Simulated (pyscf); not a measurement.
silanol (HO–SiH₃) + HO–SnH₃ → H₃Si–O–SnH₃ + water (H₂O) (four-centre exchange; singlet surface; H–O, O–Sn broken, O–Sn, H–O formed). Single points on ωB97X-D3(BJ)/def2-SVP structures (PySCF, gas phase). Energies in eV from the separated reactants.

```json
[
 {"level": "PBE/def2-TZVP", "barrier": "___", "reaction energy": "-0.12"},
 {"level": "r²SCAN/def2-TZVP", "barrier": "0.13", "reaction energy": "-0.17"},
 {"level": "B3LYP-D3(BJ)/def2-TZVP", "barrier": "0.20", "reaction energy": "-0.20"},
 {"level": "PBE0-D3(BJ)/def2-TZVP", "barrier": "0.16", "reaction energy": "-0.19"},
 {"level": "M06-2X/def2-TZVP", "barrier": "0.14", "reaction energy": "-0.21"},
 {"level": "HF/def2-TZVP", "barrier": "___", "reaction energy": "___"}
]
```

### Question
What belongs in the gaps?

### Answer

- PBE/def2-TZVP, barrier: 0.18
- HF/def2-TZVP, barrier: 0.82
- HF/def2-TZVP, reaction energy: -0.22

The functionals in the table span 0.07 eV in this barrier, from r²SCAN to B3LYP-D3(BJ). On the reactant side the descent ends in a bound adduct, 0.41 eV under the separated species and 0.59 eV under the saddle at ωB97X-D3(BJ)/def2-TZVP. On the product side the descent ends in a complex (not fully relaxed), 0.32 eV under the separated species and 0.76 eV under the saddle at ωB97X-D3(BJ)/def2-TZVP. This is the saddle that the search found; another between the same sides may lie lower. Elements past Kr carry the def2 core potentials, without spin-orbit coupling.
